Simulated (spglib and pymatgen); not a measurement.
This cell was written in a non-standard basis with a shifted origin.

```yaml
crystal:
  lattice:
    - [-2.72872, -4.72629, 3.14849]
    - [5.45745, 0.00000, -3.14849]
    - [-2.72872, 4.72629, 3.14849]
  atoms:
    - { symbol: B, position: [0.78940, 0.59489, 0.91331] }
    - { symbol: B, position: [0.12273, 0.59489, 0.57998] }
    - { symbol: Gd, position: [0.45607, 0.59489, 0.24664] }
    - { symbol: Ir, position: [0.95607, 0.59489, 0.24664] }
    - { symbol: Ir, position: [0.45607, 0.09489, 0.24664] }
    - { symbol: Ir, position: [0.45607, 0.59489, 0.74664] }
```

Problem. Find the space group, the conventional cell and the occupied Wyckoff positions.

Solution. Hexagonal, point group 6/mmm, Pearson symbol hP6; the primitive cell holds 6 atoms. Sites, in one of the equivalent choices of origin:

Space group P6/mmm (No. 191); a = b = 5.457 Å, c = 3.148 Å, α = β = 90.00°, γ = 120.00°

```tsv
atom	site	symmetry	x	y	z
Gd	1b	6/mmm	0.0000	0.0000	0.5000
B	2d	-6m2	0.3333	0.6667	0.5000
Ir	3f	mmm	0.0000	0.5000	0.0000
```

Coordinates from mp-1077270 of the Materials Project (computed, not measured). Analysis: spglib and pymatgen, 0.01 Å.
